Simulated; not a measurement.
# Transmission past a defect: armchair graphene nanoribbon (N = 6, H edges), Si in place of one C, part 3 of 4

Wanted: the relaxed defect and the transmission past it, beside the channels of the perfect wire.

DFT PBE, plane waves, PAW; relaxation of a wire's period (the session's first sound run).

So far, conductance of the lead as this run defines it (G₀): step 3 (the perfect wire) 9.4e-10.

## Step 4: Relaxing the junction

This step: DFT PBE, plane waves, PAW; relaxation of a junction in a wire, ends held.

System of this step: armchair graphene nanoribbon (N = 6, H edges), Si in place of one C. The cell holds 112 atoms: 83 C, 28 H and 1 Si. Its edges and angles: a = 15.002 Å, b = 7.000 Å, c = 30.183 Å, α = 90.0°, β = 90.0°, γ = 90.0°. Regions: held atoms, 64 atoms (48 C and 16 H); free atoms, 48 atoms (35 C, 12 H and 1 Si). Vacuum lies along a and b. The structure's axis is c.

48 atoms at the defect are free to relax, while 64 stay where the perfect wire has them, so that the ends still repeat as a lead. The cutoff is set under the files' recommended one to save time.

Input file input.yaml:

```yaml
crystal:
  lattice:
    - [15.002, 0.0, 0.0]
    - [0.0, 7.0, 0.0]
    - [0.0, 0.0, 30.1827202293]
  atoms:
    - { symbol: C, position: [0.296865116, 0.5, 0.001011032] }
    - { symbol: C, position: [0.458616958, 0.5, 6.2146e-05] }
    - { symbol: C, position: [0.623195498, 0.5, 0.999758743] }
    - { symbol: C, position: [0.296865116, 0.5, 0.046608016] }
    - { symbol: C, position: [0.458616958, 0.5, 0.047556902] }
    - { symbol: C, position: [0.623195498, 0.5, 0.047860304] }
    - { symbol: H, position: [0.767085672, 0.5, 0.055454004] }
    - { symbol: H, position: [0.232914328, 0.5, 0.063593615] }
    - { symbol: C, position: [0.376804502, 0.5, 0.071187315] }
    - { symbol: C, position: [0.541383042, 0.5, 0.071490717] }
    - { symbol: C, position: [0.703134884, 0.5, 0.072439603] }
    - { symbol: C, position: [0.376804502, 0.5, 0.119288876] }
    - { symbol: C, position: [0.541383042, 0.5, 0.118985473] }
    - { symbol: C, position: [0.703134884, 0.5, 0.118036587] }
    - { symbol: H, position: [0.232914328, 0.5, 0.126882576] }
    - { symbol: H, position: [0.767085672, 0.5, 0.135022186] }
    - { symbol: C, position: [0.296865116, 0.5, 0.143868175] }
    - { symbol: C, position: [0.458616958, 0.5, 0.142919288] }
    - { symbol: C, position: [0.623195498, 0.5, 0.142615886] }
    - { symbol: C, position: [0.296865116, 0.5, 0.189465158] }
    - { symbol: C, position: [0.458616958, 0.5, 0.190414045] }
    - { symbol: C, position: [0.623195498, 0.5, 0.190717447] }
    - { symbol: H, position: [0.767085672, 0.5, 0.198311147] }
    - { symbol: H, position: [0.232914328, 0.5, 0.206450758] }
    - { symbol: C, position: [0.376804502, 0.5, 0.214044458] }
    - { symbol: C, position: [0.541383042, 0.5, 0.21434786] }
    - { symbol: C, position: [0.703134884, 0.5, 0.215296746] }
    - { symbol: C, position: [0.376804502, 0.5, 0.262146019] }
    - { symbol: C, position: [0.541383042, 0.5, 0.261842616] }
    - { symbol: C, position: [0.703134884, 0.5, 0.26089373] }
[... 76 atom lines left out ...]
    - { symbol: C, position: [0.703134884, 0.5, 0.929582461] }
    - { symbol: C, position: [0.376804502, 0.5, 0.976431733] }
    - { symbol: C, position: [0.541383042, 0.5, 0.976128331] }
    - { symbol: C, position: [0.703134884, 0.5, 0.975179444] }
    - { symbol: H, position: [0.232914328, 0.5, 0.984025433] }
    - { symbol: H, position: [0.767085672, 0.5, 0.992165043] }
magnetization:
  spin_polarized: true
kpoints:
  mp_grid: { grid: [1, 1, 1] }
scf:
  occupations: { method: fermi_dirac, width: 0.1 }
hamiltonian:
  xc: pbe
relax:
  constraints:
    - { sites: [0, 1, 2, 3, 4, 5, 6, 7, 8, 9, 10, 11, 12, 13, 14, 15, 16, 17, 18, 19, 20, 21, 22, 23, 24, 25, 26, 27, 28, 29, 30, 31, 80, 81, 82, 83, 84, 85, 86, 87, 88, 89, 90, 91, 92, 93, 94, 95, 96, 97, 98, 99, 100, 101, 102, 103, 104, 105, 106, 107, 108, 109, 110, 111] }
  f_tol: 0.06
  max_steps: 35
basis:
  ecutwfc: "350 eV"
```

On the command line:

```console
dft run input.yaml --threads 4 --pin off --max-ram 16384MiB --backend cpu --events-out ev --progress --plain --runs-dir out
```

Numbers of over 12 decimals in the logs are rounded to 6 here.

The log of the run:

```text
[...]
Crystal: 112 atoms, lattice volume = 3169.608 Å³
Basis set: ecut = 350 eV, 47165 PW (Γ), exchange–correlation on 192×90×384 points (8 copies of the dense FFT grid, shifted against one another)
Bands: 295, of which v1, the nominal top of the filled ones, is band 182 counted from 1 (181 counted from 0)
Symmetry: 1 space group operations
[...]
k-points: 1
[...]
Starting moments: Σ|m| = 0.3 μB on 1 of 112 sites
[...]
SCF iter   1: F=—  HF=-21964.968967 eV  |F-HF|=—  |Δ(HF+E_count)|=         —  Δρ=3.64e-2 (↑3.64e-2 ↓3.64e-2)  dr2=1.77e2  dr2_m=7.54e-3  M=0.000 μB ∫|m|=0.055 μB  β_m=0.30  ethr=3.10e-3  ⟨swp⟩=5.0  Hψ=2633  notcnv=0  defer=142
[...]
spin=Collinear: Resta preconditioning applied to the charge; magnetization (m = ρ↑ − ρ↓) channel mixes plain (no charge-response kernel on spin).
SCF iter   2: F=—  HF=-21919.243760 eV  |F-HF|=—  |Δ(HF+E_count)|=    4.57e1  Δρ=2.28e-2 (↑2.27e-2 ↓2.28e-2)  dr2=6.23e1  dr2_m=3.77e-3  M=0.000 μB ∫|m|=0.050 μB  β_m=0.30  ethr=3.10e-3  ⟨swp⟩=3.0  Hψ=1116  notcnv=0  defer=187
[...]
SCF iter   7: F=—  HF=-21896.066874 eV  |F-HF|=—  |Δ(HF+E_count)|=   3.74e-3  Δρ=2.02e-4 (↑2.02e-4 ↓2.01e-4)  dr2=2.54e-3  dr2_m=1.61e-4  M=0.000 μB ∫|m|=0.019 μB  β_m=0.30  ethr=5.43e-6  ⟨swp⟩=3.0  Hψ=898  notcnv=0  defer=174
[...]
spin-set hold released at iteration 7 (site moments contracting): the magnetisation degrees of freedom join the quasi-Newton model from the next iteration; the mixer history was flushed
SCF iter   8: F=—  HF=-21896.067557 eV  |F-HF|=—  |Δ(HF+E_count)|=   6.83e-4  Δρ=1.45e-4 (↑1.45e-4 ↓1.45e-4)  dr2=1.14e-3  dr2_m=9.01e-5  M=0.000 μB ∫|m|=0.016 μB  β_m=0.58  ethr=6.96e-7  ⟨swp⟩=1.0  Hψ=416  notcnv=0  defer=174
[...]
SCF iter  13: F=-21896.068618 eV  HF=-21896.068618 eV  |F-HF|=2.67e-7  |Δ(HF+E_count)|=   7.18e-7  Δρ=2.70e-6 (↑2.54e-6 ↓2.70e-6)  dr2=1.03e-7  dr2_m=1.87e-7  M=-0.000 μB ∫|m|=0.003 μB  ethr=7.74e-10  ⟨swp⟩=2.0  Hψ=945  notcnv=0
WARN: the starting moments were not kept: the SCF closed with an absolute magnetisation of 2.6e-3 μB, where they sum to 0.3 μB in size (1 site). That is at most 0.1 of that sum. Measured as dr2_m measures the in/out step, that magnetisation stands 2.2e-7 eV from none, at or under the dr2_threshold of 9.0e-5 eV: it is no larger than a step whose dr2_m would equal this threshold. The system may hold no moment; this SCF [...]
SCF 1 converged in 13 iterations: F = -21896.068618 eV  dr2 = 1.03e-7
[...]
relax step   1: F+E_penalty+E_count = -21896.06861821 eV  Δ(F+E_penalty+E_count) = +0.000e0 eV  max|allowed force component| = 1.330e1 eV/Å  Δτ_max = 0.0000 Å  (13 SCF iters, dr2 threshold 9.00e-5 eV, accepted)
[...]
Starting moments: Σ|m| = 0.3 μB on 1 of 112 sites; this step starts from the density that it was given
[...]
SCF iter   8: F=-21899.522371 eV  HF=-21899.522373 eV  |F-HF|=2.44e-6  |Δ(HF+E_count)|=   6.41e-6  Δρ=7.77e-6 (↑7.24e-6 ↓7.77e-6)  dr2=8.01e-6  dr2_m=1.83e-7  M=0.000 μB ∫|m|=0.003 μB  ethr=8.75e-9  ⟨swp⟩=2.0  Hψ=1277  notcnv=0
the starting moments were not kept: the SCF closed with an absolute magnetisation of 2.8e-3 μB, where they sum to 0.3 μB in size (1 site). That is at most 0.1 of that sum. Measured as dr2_m measures the in/out step, that magnetisation stands 2.6e-7 eV from none, at or under the dr2_threshold of 1.0e-4 eV: it is no larger than a step whose dr2_m would equal this threshold.
SCF 2 converged in 8 iterations: F = -21899.522371 eV  dr2 = 8.01e-6
[...]
relax step   2: F+E_penalty+E_count = -21899.52237061 eV  Δ(F+E_penalty+E_count) = -3.454e0 eV  max|allowed force component| = 5.797e0 eV/Å  Δτ_max = 0.1787 Å  (8 SCF iters, dr2 threshold 1.00e-4 eV, accepted)
[...]
SCF iter   7: F=-21900.568905 eV  HF=-21900.568907 eV  |F-HF|=1.35e-6  |Δ(HF+E_count)|=   6.34e-6  Δρ=1.54e-5 (↑1.49e-5 ↓1.54e-5)  dr2=2.35e-5  dr2_m=2.39e-7  M=0.000 μB ∫|m|=0.003 μB  ethr=2.75e-8  ⟨swp⟩=2.0  Hψ=1660  notcnv=0
[...]
SCF 3 converged in 7 iterations: F = -21900.568905 eV  dr2 = 2.35e-5
[...]
relax step   3: F+E_penalty+E_count = -21900.56890528 eV  Δ(F+E_penalty+E_count) = -1.047e0 eV  max|allowed force component| = 1.188e0 eV/Å  Δτ_max = 0.1915 Å  (7 SCF iters, dr2 threshold 1.00e-4 eV, accepted)
[... from here on, the SCF cycles and remarks between the steps are left out ...]
relax step   4: F+E_penalty+E_count = -21900.66496459 eV  Δ(F+E_penalty+E_count) = -9.606e-2 eV  max|allowed force component| = 5.076e-1 eV/Å  Δτ_max = 0.2000 Å  (8 SCF iters, dr2 threshold 8.82e-5 eV, accepted)
relax step   5: F+E_penalty+E_count = -21900.73484281 eV  Δ(F+E_penalty+E_count) = -6.988e-2 eV  max|allowed force component| = 3.113e-1 eV/Å  Δτ_max = 0.1941 Å  (11 SCF iters, dr2 threshold 1.61e-5 eV, accepted)
relax step   6: F+E_penalty+E_count = -21900.76574451 eV  Δ(F+E_penalty+E_count) = -3.090e-2 eV  max|allowed force component| = 3.097e-1 eV/Å  Δτ_max = 0.1618 Å  (11 SCF iters, dr2 threshold 1.77e-5 eV, accepted)
relax step   7: F+E_penalty+E_count = -21900.79140052 eV  Δ(F+E_penalty+E_count) = -2.566e-2 eV  max|allowed force component| = 1.369e-1 eV/Å  Δτ_max = 0.1986 Å  (10 SCF iters, dr2 threshold 3.61e-5 eV, accepted)
relax step   8: F+E_penalty+E_count = -21900.80173810 eV  Δ(F+E_penalty+E_count) = -1.034e-2 eV  max|allowed force component| = 8.725e-2 eV/Å  Δτ_max = 0.1612 Å  (12 SCF iters, dr2 threshold 3.66e-6 eV, accepted)
relax step   9: F+E_penalty+E_count = -21900.80538811 eV  Δ(F+E_penalty+E_count) = -3.650e-3 eV  max|allowed force component| = 8.015e-2 eV/Å  Δτ_max = 0.0802 Å  (9 SCF iters, accepted)
relax step  10: F+E_penalty+E_count = -21900.80745436 eV  Δ(F+E_penalty+E_count) = -2.066e-3 eV  max|allowed force component| = 4.621e-2 eV/Å  Δτ_max = 0.0641 Å  (9 SCF iters, accepted)
SCF iter   1: F=—  HF=-21900.876814 eV  |F-HF|=—  |Δ(HF+E_count)|=         —  Δρ=1.63e-3 (↑1.63e-3 ↓1.63e-3)  dr2=2.25e-1  dr2_m=6.54e-7  M=0.000 μB ∫|m|=0.002 μB  β_m=0.30  ethr=5.86e-4  ⟨swp⟩=3.0  Hψ=1352  notcnv=0  defer=176
[...]
SCF iter  10: F=-21900.808894 eV  HF=-21900.808894 eV  |F-HF|=3.97e-10  |Δ(HF+E_count)|=   1.47e-8  Δρ=2.20e-7 (↑2.20e-7 ↓2.06e-7)  dr2=5.79e-9  dr2_m=2.67e-10  M=0.000 μB ∫|m|=0.000 μB  ethr=1.09e-11  ⟨swp⟩=2.0  Hψ=1298  notcnv=0
[...]
atom   8  H     -0.03493581     0.00055810     0.01728589
  atom   9  C      0.00277350    -0.00220396    -0.03229059
  atom  10  C      0.01040536    -0.00175696    -0.01325291
  atom  11  C     -0.03734702    -0.00000092    -0.03970736
  atom  12  C      0.00005680    -0.00624147     0.02783632
  atom  13  C      0.01757692     0.00169720     0.01188019
  atom  14  C     -0.03855669    -0.00043585     0.04154263
  atom  15  H     -0.03526483     0.00421295    -0.01605596
  atom  16  H      0.03490629     0.00041404     0.01722989
  atom  17  C      0.04491112     0.01216522    -0.03475018
  atom  18  C     -0.00884348     0.02865334     0.00545056
  atom  19  C     -0.00715222     0.00813149    -0.05225128
  atom  20  C      0.02586431    -0.03461802     0.02930978
  atom  21  C     -0.03013945     0.03511274    -0.03223730
  atom  22  C      0.03767147    -0.05411425     0.06382774
  atom  23  H      0.03434462     0.02864780    -0.02309786
  atom  24  H     -0.02748275    -0.00029534     0.01145383
  atom  25  C      0.10556907    -0.33201525    -0.06073114
  atom  26  C     -0.05504922    -0.16068659     0.04311151
  atom  27  C     -0.01870877    -0.02198410    -0.10715010
  atom  28  C      0.13356807     0.46159266    -0.12313120
  atom  29  C     -0.13422942     0.37855794     0.13246583
  atom  30  C      0.12871277    -0.23061756    -0.12825365
  atom  31  H     -0.41182060    -0.15807549    -0.46830049
  atom  32  H      0.04009497     0.06720377     0.08630963
  atom  33  C     -0.00109580    -0.00115998     0.00063005
  atom  34  C      0.00005583     0.00075592    -0.00712458
  atom  35  C     -0.00080823    -0.00285980     0.00033251
  atom  36  C      0.00656894     0.00297856     0.00568235
  atom  37  C     -0.00689729     0.00411923     0.01125332
  atom  38  C     -0.00568245    -0.00081544     0.00296433
  atom  39  H     -0.00316121     0.00155030    -0.00040699
  atom  40  H     -0.00461335     0.00393994     0.00500913
[...]
atom 101  C     -0.01076254    -0.00100443     0.01324480
  atom 102  C     -0.00233067     0.00009810     0.03776547
  atom 103  H      0.03502217     0.00023775    -0.01717990
  atom 104  H     -0.03503397     0.00001329     0.01727273
  atom 105  C      0.00281409     0.00019811    -0.03678620
  atom 106  C      0.00999932     0.00009597    -0.01359834
  atom 107  C     -0.03654212    -0.00000851    -0.03745882
  atom 108  C      0.00288718    -0.00023103     0.03666740
  atom 109  C      0.01100231    -0.00004415     0.01370088
  atom 110  C     -0.03676683    -0.00024139     0.03778441
  atom 111  H     -0.03502741    -0.00002058    -0.01722016
  atom 112  H      0.03506481     0.00000112     0.01719693
  max |Σ_I F_I| component: 9.78e-5 eV/Å
--- Relaxed structure (11 steps of the walk, 11 accepted, 0 SCFs on fresh bases) ---
  F+E_penalty+E_count = -21900.80889450 eV   max|allowed force component| = 3.372e-2 eV/Å
  atoms:
    - { symbol: C, position: [0.296865, 0.5, 0.001011032] }
    - { symbol: C, position: [0.458617, 0.5, 6.2146e-5] }
    - { symbol: C, position: [0.623195, 0.5, 0.999758743] }
    - { symbol: C, position: [0.296865, 0.5, 0.046608016] }
    - { symbol: C, position: [0.458617, 0.5, 0.047556902] }
    - { symbol: C, position: [0.623195, 0.5, 0.047860] }
    - { symbol: H, position: [0.767085672, 0.5, 0.055454004] }
    - { symbol: H, position: [0.232914, 0.5, 0.063593615] }
    - { symbol: C, position: [0.376805, 0.5, 0.071187315] }
    - { symbol: C, position: [0.541383, 0.5, 0.071491] }
    - { symbol: C, position: [0.703135, 0.5, 0.072440] }
    - { symbol: C, position: [0.376805, 0.5, 0.119288876] }
    - { symbol: C, position: [0.541383, 0.5, 0.118985] }
    - { symbol: C, position: [0.703135, 0.5, 0.118037] }
    - { symbol: H, position: [0.232914, 0.5, 0.126882576] }
    - { symbol: H, position: [0.767085672, 0.5, 0.135022186] }
    - { symbol: C, position: [0.296865, 0.5, 0.143868] }
    - { symbol: C, position: [0.458617, 0.5, 0.142919288] }
    - { symbol: C, position: [0.623195, 0.5, 0.142615886] }
    - { symbol: C, position: [0.296865, 0.5, 0.189465158] }
    - { symbol: C, position: [0.458617, 0.5, 0.190414] }
    - { symbol: C, position: [0.623195, 0.5, 0.190717447] }
    - { symbol: H, position: [0.767085672, 0.5, 0.198311147] }
    - { symbol: H, position: [0.232914, 0.5, 0.206451] }
    - { symbol: C, position: [0.376805, 0.5, 0.214044458] }
    - { symbol: C, position: [0.541383, 0.5, 0.21434786] }
    - { symbol: C, position: [0.703135, 0.5, 0.215296746] }
    - { symbol: C, position: [0.376805, 0.5, 0.262146019] }
    - { symbol: C, position: [0.541383, 0.5, 0.261842616] }
    - { symbol: C, position: [0.703135, 0.5, 0.26089373] }
    - { symbol: H, position: [0.232914, 0.5, 0.269739719] }
    - { symbol: H, position: [0.767085672, 0.5, 0.277879329] }
    - { symbol: C, position: [0.296509, 0.508711, 0.285878] }
    - { symbol: C, position: [0.458371, 0.515257, 0.286019] }
    - { symbol: C, position: [0.623386, 0.499007, 0.285203] }
    - { symbol: C, position: [0.294387, 0.542306, 0.330437] }
    - { symbol: C, position: [0.457956, 0.555693, 0.332812] }
    - { symbol: C, position: [0.623879, 0.511238, 0.333078] }
    - { symbol: H, position: [0.761256, 0.426655, 0.342742] }
    - { symbol: H, position: [0.230140, 0.553277, 0.347115] }
    - { symbol: C, position: [0.372242, 0.575586, 0.354833] }
    - { symbol: C, position: [0.544387, 0.563342, 0.355314] }
    - { symbol: C, position: [0.701146, 0.479104, 0.359029] }
    - { symbol: C, position: [0.361384, 0.622643, 0.401070] }
    - { symbol: C, position: [0.553697, 0.612390, 0.400812] }
    - { symbol: C, position: [0.703257, 0.500096, 0.404781] }
    - { symbol: H, position: [0.222533, 0.556803, 0.417003] }
    - { symbol: H, position: [0.763189, 0.455400, 0.422416] }
    - { symbol: C, position: [0.288433, 0.594630, 0.430098] }
    - { symbol: Si, position: [0.458148, 0.702999, 0.427264] }
    - { symbol: C, position: [0.628597, 0.573685, 0.427802] }
    - { symbol: C, position: [0.295499, 0.594493, 0.476361] }
    - { symbol: C, position: [0.458374, 0.635538, 0.483111] }
[...]
- { symbol: H, position: [0.767404, 0.569834, 0.484474] }
    - { symbol: H, position: [0.232919, 0.569378, 0.493825] }
[...]
- { symbol: H, position: [0.232152, 0.536021, 0.556660] }
    - { symbol: H, position: [0.768279, 0.544128, 0.563971] }
[...]
- { symbol: H, position: [0.767820, 0.506669, 0.627228] }
    - { symbol: H, position: [0.233390, 0.491115, 0.635985] }
[...]
- { symbol: H, position: [0.232881, 0.501863, 0.698314] }
    - { symbol: H, position: [0.767164, 0.489093, 0.707013] }
[...]
- { symbol: H, position: [0.767085672, 0.5, 0.769739719] }
    - { symbol: H, position: [0.232914, 0.5, 0.777879] }
[...]
- { symbol: H, position: [0.232914, 0.5, 0.84116829] }
    - { symbol: H, position: [0.767085672, 0.5, 0.849308] }
    - { symbol: C, position: [0.296865, 0.5, 0.858153889] }
    - { symbol: C, position: [0.458617, 0.5, 0.857205] }
    - { symbol: C, position: [0.623195, 0.5, 0.856901601] }
    - { symbol: C, position: [0.296865, 0.5, 0.903750873] }
    - { symbol: C, position: [0.458617, 0.5, 0.904699759] }
    - { symbol: C, position: [0.623195, 0.5, 0.905003161] }
    - { symbol: H, position: [0.767085672, 0.5, 0.912596861] }
    - { symbol: H, position: [0.232914, 0.5, 0.920736] }
    - { symbol: C, position: [0.376805, 0.5, 0.928330172] }
    - { symbol: C, position: [0.541383, 0.5, 0.928634] }
    - { symbol: C, position: [0.703135, 0.5, 0.929582461] }
    - { symbol: C, position: [0.376805, 0.5, 0.976431733] }
    - { symbol: C, position: [0.541383, 0.5, 0.976128331] }
    - { symbol: C, position: [0.703135, 0.5, 0.975179444] }
    - { symbol: H, position: [0.232914, 0.5, 0.984025433] }
    - { symbol: H, position: [0.767085672, 0.5, 0.992165043] }
[key lines of the parts left out:]
SCF converged after 10 iterations
Magnetization: 0.0000 μB (182.0000 up, 182.0000 down)
Free energy (F): -21900.808894 eV
Fermi energy:    -1.134389 eV
```

The job ended after 6 min (4 threads of Arm Neoverse V1, shared host; peak memory 3.9 GiB; 23 min of CPU time).

Step by step:

```csv
step,energy less that of the first step (eV),largest force component (eV/Å)
1,0.0000,13.2980
2,-3.4538,5.7967
3,-4.5003,1.1878
4,-4.5963,0.5076
5,-4.6662,0.3113
6,-4.6971,0.3097
7,-4.7228,0.1369
8,-4.7331,0.0872
9,-4.7368,0.0801
10,-4.7388,0.0462
11,-4.7403,0.0337
```

The atoms that moved most (Å):

```csv
atom,dx,dy,dz,length
C53,-0.004,0.949,0.211,0.972
Si50,-0.007,0.921,-0.041,0.922
C44,-0.231,0.859,-0.119,0.897
C45,0.185,0.787,-0.117,0.817
C57,-0.031,0.719,0.092,0.725
C58,0.025,0.698,0.081,0.703
C49,-0.126,0.662,0.016,0.675
C52,-0.020,0.661,0.036,0.663
```

Numbers from this step:

* energy at zero smearing: -21900.8035 eV

The largest force component on a free atom ends at 0.034 eV/Å, under the limit of 0.06. Si ends nearest to C at 1.75 Å, C at 1.75 Å and C at 1.76 Å. 12 atoms of the wire itself, hydrogen apart, moved by over 0.45 Å, up to 0.97 Å.

[end of part 3 of 4]

[Logs are printed without paths, hosts, clocks, repeated set-up lines and the standing remarks that a program may print on its own settings, such as how far it seeks lower states.]

[Hosts, paths, dates, database ids (printed as entryN), source tags and the programs' standing remarks are cut or masked in the printed files.]
